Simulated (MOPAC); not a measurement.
Series Al-XY, Y = fluoro, computed as singlets and as triplets. Gas-phase values, no solvent. One relaxed conformer stands for each flexible species; it need not be the lowest. Strings in code marks are SMILES.

Quantity: adiabatic spin-state energy, in kcal/mol. Semi-empirical values (MOPAC) are differences of heats of formation. Levels without diffuse functions put anions too high.

Case: `[C-]#[N+][Al-][F]`: multiplicity 3 minus multiplicity 1. The other species in the difference include `[N+](#[C-])[Al-][F]` (charge -1, multiplicity 1). Geometry of `[C-]#[N+][Al-][F]` (charge -1, multiplicity 3, Å):

```xyz
4

C     -1.9787    -0.2560     0.2762
N     -0.8831     0.0822     0.0299
Al     0.8377     0.6599    -0.3781
F      2.0242    -0.4861     0.0372
```

Q: Give the adiabatic spin-state energy at the level PM3 // PBE0-D3(BJ)/def2-TZVPD (MOPAC).

A: -26.4 kcal/mol.
